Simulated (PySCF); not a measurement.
Gas-phase reaction: 4 CF₄ + C₄H₈ (isobutene) = 4 CH₂FCF₃

Computed with PySCF and rigid-rotor harmonic-oscillator thermochemistry at 1 bar. † marks an energy on the PBE0/def2-TZVP geometry and frequencies. All species are closed-shell singlets.

BLYP/def2-TZVP† gives ΔH°(298 K) = 106 kJ.

### Question
What do LDA/def2-TZVP†, ωB97X-V/def2-TZVP†, PBE/def2-TZVP† give?

### Answer
LDA/def2-TZVP†: 106 kJ; ωB97X-V/def2-TZVP†: 95 kJ; PBE/def2-TZVP†: 113 kJ. For scale, ΔH°(298 K) is 106 kJ at this level, 114 kJ at ωB97M-V/def2-TZVP†, and runs from 40 to 195 kJ over the 19 levels computed.
